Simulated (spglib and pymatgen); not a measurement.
## KNa(BH₄)₂ in P3m1

Space group P3m1 (No. 156); a = b = 4.703 Å, c = 7.294 Å, α = β = 90.00°, γ = 120.00°

| atom | site | symmetry | x | y | z |
|---|---|---|---|---|---|
| K | 1a | 3m. | 0.0000 | 0.0000 | 0.1586 |
| Na | 1b | 3m. | 0.3333 | 0.6667 | 0.6895 |
| B | 1b | 3m. | 0.3333 | 0.6667 | 0.3396 |
| B | 1c | 3m. | 0.6667 | 0.3333 | 0.8492 |
| H | 1b | 3m. | 0.3333 | 0.6667 | 0.1712 |
| H | 1c | 3m. | 0.6667 | 0.3333 | 0.0171 |
| H | 3d | .m. | 0.3818 | 0.1909 | 0.7919 |
| H | 3d | .m. | 0.0482 | 0.5241 | 0.3945 |

The cell is strained by +3 % along [010]; perpendicular directions and fractional coordinates are kept.

Question: What space group results, and how do the sites split?

Answer: Monoclinic, point group m (order 2, from 6), Pearson symbol mS24. Geometry alone; nothing is said of energy. Sites in one of the equivalent settings:

Space group Cm (No. 8); a = 8.147 Å, b = 4.845 Å, c = 7.294 Å, α = 90.00°, β = 90.00°, γ = 90.00°

| atom | site | symmetry | x | y | z |
|---|---|---|---|---|---|
| K | 2a | m | 0.0000 | 0.0000 | 0.1586 |
| Na | 2a | m | 0.1667 | 0.5000 | 0.6895 |
| B | 2a | m | 0.1667 | 0.5000 | 0.3396 |
| B | 2a | m | 0.3333 | 0.0000 | 0.8492 |
| H | 2a | m | 0.1667 | 0.5000 | 0.1712 |
| H | 2a | m | 0.3333 | 0.0000 | 0.0171 |
| H | 4b | 1 | 0.4045 | 0.2137 | 0.7919 |
| H | 2a | m | 0.1909 | 0.0000 | 0.7919 |
| H | 4b | 1 | 0.2379 | 0.2862 | 0.3945 |
| H | 2a | m | 0.0241 | 0.5000 | 0.3945 |

The structure is the DFT-relaxed one (GGA, GGA+U or r2SCAN) of Materials Project entry mp-571414. (spglib and pymatgen; tolerance 0.01 Å.)
